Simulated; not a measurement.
Defect: F vacancy in CaZnF4 (I4_1/a), charge state +1. Method: PBE, PAW (plane waves to 420 eV).

Settings: 96 host sites, the relaxed PBE lattice, the Γ point alone, smearing 0.01 eV, spin-restricted, no image-charge correction. Energies are static. The charge state is imposed; whether it is stable for some Fermi level was not computed. Forms of the defect that were not tried may lie lower.

One image of a converged migration path:

```
CELL_PARAMETERS angstrom
     10.68914     0.00000     0.00000
      0.00000    10.68914     0.00000
      0.00000     0.00000    11.22828
ATOMIC_POSITIONS crystal
  Ca 0.00078 0.24873 0.24237
  Ca 0.99331 0.74458 0.24444
  Ca 0.50128 0.25722 0.26121
  Ca 0.50323 0.74736 0.25219
  Ca 0.99110 0.99936 0.99219
  Ca 0.99849 0.49859 0.99806
  Ca 0.50386 0.99166 0.99032
  Ca 0.49693 0.49678 0.00290
  Zn 0.22532 0.96853 0.26681
  Zn 0.24927 0.50107 0.25163
  Zn 0.74792 0.99467 0.24942
  Zn 0.75154 0.49473 0.25025
  Zn 0.24304 0.25156 0.00392
  Zn 0.24765 0.75494 0.00033
  Zn 0.74138 0.24361 0.00880
  Zn 0.74721 0.74307 0.99630
  F  0.38020 0.59048 0.16447
  F  0.86874 0.09088 0.15631
  F  0.87752 0.58657 0.15998
  F  0.42616 0.13754 0.42349
  F  0.41660 0.63456 0.41736
  F  0.92942 0.12889 0.40464
  F  0.91802 0.62920 0.41311
  F  0.11707 0.41477 0.16461
  F  0.10227 0.91136 0.15585
  F  0.61487 0.41155 0.16591
  F  0.60794 0.91622 0.16394
  F  0.09465 0.35935 0.41089
  F  0.10211 0.88735 0.39849
  F  0.59602 0.36907 0.41497
  F  0.59381 0.86733 0.41215
  F  0.09615 0.16994 0.07121
  F  0.11503 0.66356 0.08431
  F  0.59562 0.16208 0.08780
  F  0.61116 0.66468 0.08489
  F  0.34669 0.38214 0.34754
  F  0.34816 0.86768 0.34301
  F  0.84435 0.36748 0.33724
  F  0.83890 0.86447 0.33414
  F  0.37574 0.32913 0.09865
  F  0.36219 0.86074 0.09821
  F  0.87284 0.33996 0.08849
  F  0.87235 0.83753 0.08401
  F  0.22396 0.14417 0.27988
  F  0.16472 0.63862 0.33450
  F  0.66842 0.13442 0.33312
  F  0.66512 0.62866 0.33600
  Ca 0.24991 0.99919 0.75058
  Ca 0.25103 0.50097 0.75319
  Ca 0.74938 0.99875 0.74638
  Ca 0.75145 0.49627 0.75031
  Ca 0.26157 0.25461 0.50513
  Ca 0.25328 0.74774 0.50326
  Ca 0.75763 0.24603 0.49742
  Ca 0.75219 0.74443 0.49968
  Zn 0.00057 0.25241 0.74539
  Zn 0.99989 0.74937 0.74714
  Zn 0.50361 0.25537 0.75351
  Zn 0.50217 0.74699 0.75155
  Zn 0.00161 0.00001 0.50812
  Zn 0.00508 0.49326 0.49613
  Zn 0.50551 0.99484 0.50421
  Zn 0.50306 0.49954 0.49923
  F  0.13758 0.33715 0.66337
  F  0.12564 0.84180 0.65394
  F  0.64003 0.33097 0.66511
  F  0.62988 0.83648 0.66110
  F  0.16355 0.38526 0.91496
  F  0.15637 0.87942 0.90749
  F  0.65821 0.37486 0.91534
  F  0.66058 0.87543 0.90816
  F  0.36669 0.16496 0.67579
  F  0.36556 0.66408 0.66713
  F  0.87972 0.15285 0.65410
  F  0.86806 0.65939 0.66304
  F  0.33039 0.10756 0.93718
  F  0.33807 0.62188 0.91882
  F  0.82662 0.11759 0.91123
  F  0.83674 0.61319 0.91183
  F  0.37876 0.41163 0.59558
  F  0.37045 0.91242 0.58952
  F  0.87544 0.40635 0.58661
  F  0.87020 0.90662 0.58236
  F  0.08415 0.11397 0.82653
  F  0.08730 0.61828 0.83375
  F  0.58087 0.11098 0.83260
  F  0.58737 0.61366 0.83776
  F  0.14633 0.08662 0.57113
  F  0.13613 0.58348 0.58272
  F  0.64127 0.08404 0.58319
  F  0.63428 0.58465 0.58835
  F  0.41036 0.38027 0.84430
  F  0.40873 0.87610 0.83959
  F  0.91419 0.38031 0.83527
  F  0.90895 0.88073 0.83184
```
Cell charge +1.

Task: Which atoms (counted from 1) feel the largest forces?

Result: 
```
atom  element     Fx     Fy  Fz (eV/Å)
----  -------  -----  -----  ---------
44          F  -0.26   0.06       0.20
9          Zn  -0.04  -0.01       0.05
1          Ca   0.06  -0.01      -0.01
3          Ca   0.05   0.01      -0.02
41          F   0.03  -0.03      -0.03
```
